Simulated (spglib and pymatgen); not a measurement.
An unreduced description of a crystal follows.

```cif
data_Re12Si20Y8
_chemical_formula_sum 'Re12 Si20 Y8'
_space_group_name_H-M_alt 'P 1'
_space_group_IT_number 1
_cell_length_a 5.52198
_cell_length_b 12.26413
_cell_length_c 12.26413
_cell_angle_alpha 78.303
_cell_angle_beta 63.240
_cell_angle_gamma 63.240
loop_
_space_group_symop_operation_xyz
  'x, y, z'
loop_
_atom_site_label
_atom_site_type_symbol
_atom_site_fract_x
_atom_site_fract_y
_atom_site_fract_z
_atom_site_occupancy
Re1 Re 0.41065 0.36781 0.83921 1
Re2 Re 0.16113 0.34477 0.11177 1
Re3 Re 0.66113 0.86781 0.58873 1
Re4 Re 0.20625 0.57221 0.33921 1
Re5 Re 0.95673 0.84477 0.31617 1
Re6 Re 0.91065 0.59525 0.61177 1
Re7 Re 0.18369 0.22001 0.46397 1
Re8 Re 0.68369 0.22001 0.46397 1
Re9 Re 0.18369 0.72001 0.96397 1
Re10 Re 0.68369 0.72001 0.96397 1
Re11 Re 0.45673 0.07221 0.08873 1
Re12 Re 0.70625 0.09525 0.81617 1
Si1 Si 0.27413 0.69384 0.14970 1
Si2 Si 0.22179 0.40574 0.49014 1
Si3 Si 0.68369 0.04798 0.63600 1
Si4 Si 0.02775 0.54798 0.79194 1
Si5 Si 0.18248 0.22001 0.96397 1
Si6 Si 0.68490 0.22001 0.96397 1
Si7 Si 0.83963 0.89204 0.13600 1
Si8 Si 0.33963 0.89204 0.13600 1
Si9 Si 0.72179 0.24618 0.64970 1
Si10 Si 0.14559 0.19384 0.27824 1
Si11 Si 0.68369 0.39204 0.29194 1
Si12 Si 0.18369 0.39204 0.29194 1
Si13 Si 0.64559 0.03428 0.43780 1
Si14 Si 0.68248 0.72001 0.46397 1
Si15 Si 0.52775 0.54798 0.79194 1
Si16 Si 0.18369 0.04798 0.63600 1
Si17 Si 0.77413 0.90574 0.93780 1
Si18 Si 0.09325 0.53428 0.99014 1
Si19 Si 0.59325 0.74618 0.77824 1
Si20 Si 0.18490 0.72001 0.46397 1
Y1 Y 0.11811 0.79804 0.70152 1
Y2 Y 0.59321 0.48246 0.54200 1
Y3 Y 0.27417 0.95756 0.38594 1
Y4 Y 0.24927 0.98246 0.88594 1
Y5 Y 0.61811 0.45756 0.04200 1
Y6 Y 0.09321 0.29804 0.72642 1
Y7 Y 0.77417 0.14198 0.20152 1
Y8 Y 0.74927 0.64198 0.22642 1
```

### Question
Find the space group, the conventional cell and the occupied Wyckoff positions.

### Answer
Tetragonal, point group 4/mmm, Pearson symbol tP40; the primitive cell holds 40 atoms. Sites, in one of the equivalent choices of origin:

Space group P4/mnc (No. 128); a = 10.9506 Å, b = 10.9506 Å, c = 5.5220 Å, α = 90.00°, β = 90.00°, γ = 90.00°

| atom | site | symmetry | x | y | z |
|---|---|---|---|---|---|
| Y | 8h | m.. | 0.2376 | 0.0780 | 0.0000 |
| Si | 8g | ..2 | 0.1720 | 0.3280 | 0.2500 |
| Si | 4e | 4.. | 0.0000 | 0.0000 | 0.2488 |
| Si | 8h | m.. | 0.4738 | 0.1857 | 0.0000 |
| Re | 8h | m.. | 0.3522 | 0.3752 | 0.0000 |
| Re | 4d | 2.22 | 0.0000 | 0.5000 | 0.2500 |

The structure is the DFT-relaxed one (GGA, GGA+U or r2SCAN) of Materials Project entry mp-1195855. By spglib and pymatgen, symprec 0.01 Å.
